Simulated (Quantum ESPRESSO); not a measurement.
Output of a Quantum ESPRESSO run (abridged):

```
     file O.pbe-n-kjpaw_psl.0.1.UPF: wavefunction(s)  2P renormalized
     G-vector sticks info
     --------------------
     sticks:   dense  smooth     PW     G-vecs:    dense   smooth      PW
     Sum        1135     559    199                25101     8801    1917

     bravais-lattice index     =            7
     lattice parameter (alat)  =       5.6087  a.u.
     unit-cell volume          =     124.7580 (a.u.)^3
     number of atoms/cell      =            2
     number of atomic types    =            2
     number of electrons       =        16.00
     number of Kohn-Sham states=           12
     kinetic-energy cutoff     =      65.0000  Ry
     charge density cutoff     =     520.0000  Ry
     scf convergence threshold =      1.0E-08
     mixing beta               =       0.3000
     number of iterations used =            8  plain     mixing
     Exchange-correlation= SLA  PW   PBX  PBC
                           (   1   4   3   4   0   0   0)

     crystal axes: (cart. coord. in units of alat)
               a(1) = (   0.500000  -0.500000   0.707107 )
               a(2) = (   0.500000   0.500000   0.707107 )
               a(3) = (  -0.500000  -0.500000   0.707107 )

     reciprocal axes: (cart. coord. in units 2 pi/alat)
               b(1) = (  1.000000 -1.000000  0.000000 )
               b(2) = (  0.000000  1.000000  0.707107 )
               b(3) = ( -1.000000  0.000000  0.707107 )

     ./mg_pbe_v1.4.uspp.F.UPF
     Pseudo is Ultrasoft, Zval = 10.0
     Using radial grid of  821 points,  7 beta functions with:
     Q(r) pseudized with  8 coefficients,  rinner =    1.200   1.200   1.200
                                                       1.200   1.200

     ./O.pbe-n-kjpaw_psl.0.1.UPF
     Pseudo is Projector augmented-wave + core cor, Zval =  6.0
     Shape of augmentation charge: BESSEL
     Using radial grid of 1095 points,  4 beta functions with:
     Q(r) pseudized with 0 coefficients

     atomic species   valence    mass     pseudopotential
     Mg               10.00    24.30500     Mg( 1.00)
     O                 6.00    15.99900     O ( 1.00)

      4 Sym. Ops. (no inversion) found

   Cartesian axes

     site n.     atom                  positions (alat units)
         1        Mg     tau(   1) = (   0.0119120  -0.0119120   0.0000000  )
         2        O      tau(   2) = (   0.0000000  -1.0000000   0.7071068  )

     number of k points=    95  Fermi-Dirac smearing, width (Ry)=  0.0015
                       cart. coord. in units 2pi/alat
        k(    1) = (   0.0000000   0.0000000   0.0000000), wk =   0.0039062
        k(    2) = (  -0.1250000   0.0000000   0.0883883), wk =   0.0312500
        k(    3) = (  -0.2500000   0.0000000   0.1767767), wk =   0.0312500
   [... 92 lines left out ...]

     Dense  grid:    25101 G-vectors     FFT dimensions: (  45,  45,  45)

     Smooth grid:     8801 G-vectors     FFT dimensions: (  30,  30,  30)

     Initial potential from superposition of free atoms

     starting charge      15.6998, renormalised to      16.0000

     Self-consistent Calculation

     iteration #  1     ecut=    65.00 Ry     beta= 0.30
     Davidson diagonalization with overlap
     ethr =  1.00E-02,  avg # of iterations =  5.0

     total energy              =    -167.20766418 Ry
     estimated scf accuracy    <       0.37274055 Ry

     iteration #  2     ecut=    65.00 Ry     beta= 0.30
     Davidson diagonalization with overlap
     ethr =  2.33E-03,  avg # of iterations =  1.9

     total energy              =    -167.24084713 Ry
     estimated scf accuracy    <       0.03666916 Ry

     iteration #  3     ecut=    65.00 Ry     beta= 0.30
     Davidson diagonalization with overlap
     ethr =  2.29E-04,  avg # of iterations =  1.9

     total energy              =    -167.24015541 Ry
     estimated scf accuracy    <       0.00961097 Ry

   [... 4 blocks of this kind left out ...]

     iteration #  8     ecut=    65.00 Ry     beta= 0.30
     Davidson diagonalization with overlap
     ethr =  4.71E-08,  avg # of iterations =  2.0

     total energy              =    -167.24110205 Ry
     estimated scf accuracy    <       0.00000005 Ry

     iteration #  9     ecut=    65.00 Ry     beta= 0.30
     Davidson diagonalization with overlap
     ethr =  3.15E-10,  avg # of iterations =  2.0

     End of self-consistent calculation

          k = 0.0000 0.0000 0.0000 (  1067 PWs)   bands (ev):

   -64.3139 -31.0582 -31.0581 -31.0581  -9.3379   7.9598   7.9633   7.9633
    12.8024  23.8426  23.8483  23.8483

          k =-0.1250 0.0000 0.0884 (  1107 PWs)   bands (ev):

   -64.3126 -31.0715 -31.0595 -31.0595  -9.1671   7.0062   7.8577   7.8589
    13.7139  22.1550  24.2089  24.2117

   [... 93 blocks of this kind left out ...]

     the Fermi energy is    10.1321 ev

!    total energy              =    -167.24110271 Ry
     estimated scf accuracy    <          3.7E-09 Ry
     smearing contrib. (-TS)   =       0.00000000 Ry
     internal energy E=F+TS    =    -167.24110271 Ry

     The total energy is F=E-TS. E is the sum of the following terms:
     one-electron contribution =     -86.05837526 Ry
     hartree contribution      =      48.04198364 Ry
     xc contribution           =     -24.63964466 Ry
     ewald contribution        =     -95.08039770 Ry
     one-center paw contrib.   =      -9.50466871 Ry

     convergence has been achieved in   9 iterations

     Forces acting on atoms (cartesian axes, Ry/au):

     atom    1 type  1   force =    -0.00805722    0.00805722    0.00000000
     atom    2 type  2   force =     0.00805722   -0.00805722    0.00000000

     Total force =     0.016114     Total SCF correction =     0.000078

          total   stress  (Ry/bohr**3)                   (kbar)     P=       64.15
   0.00044674  -0.00003188   0.00000000           65.72       -4.69        0.00
  -0.00003188   0.00044674   0.00000000           -4.69       65.72        0.00
   0.00000000   0.00000000   0.00041486            0.00        0.00       61.03

   JOB DONE.
```

### Question
Write an input that gives this output.

### Answer
Other spellings and defaults could give the same log, and not every line can be read from it. The input that was run (DFT, PBE, plane waves, SSSP 1.1.2 precision (PBE) pseudopotentials):

```fortran
&CONTROL
    calculation = 'scf',
    prefix = 'MgO',
    outdir = './tmp/',
    pseudo_dir = './',
    tprnfor = .true.,
    tstress = .true.,
/
&SYSTEM
    ibrav = 7,
    celldm(1) = 5.6086859543,
    celldm(3) = 1.414213562373,
    nat = 2,
    ntyp = 2,
    ecutwfc = 65,
    ecutrho = 520,
    occupations = 'smearing',
    smearing = 'fermi-dirac',
    degauss = 0.00147,
/
&ELECTRONS
    conv_thr = 1.0d-8,
    mixing_beta = 0.3,
/
ATOMIC_SPECIES
Mg    24.3050  mg_pbe_v1.4.uspp.F.UPF
O     15.9990  O.pbe-n-kjpaw_psl.0.1.UPF
ATOMIC_POSITIONS {angstrom}
Mg    0.0353546825   -0.0353546825    0.0000000000
O     0.0000000000   -2.9679887902    2.0986850000
K_POINTS {automatic}
8 8 8  0 0 0
```

The starting cell has typed, rounded lattice constants, without a prior relaxation at this level. Its lattice was rescaled by up to half a per cent. One atom was moved a little off its site on purpose. With a pressure of about 6 GPa the cell is away from its equilibrium volume at this level.
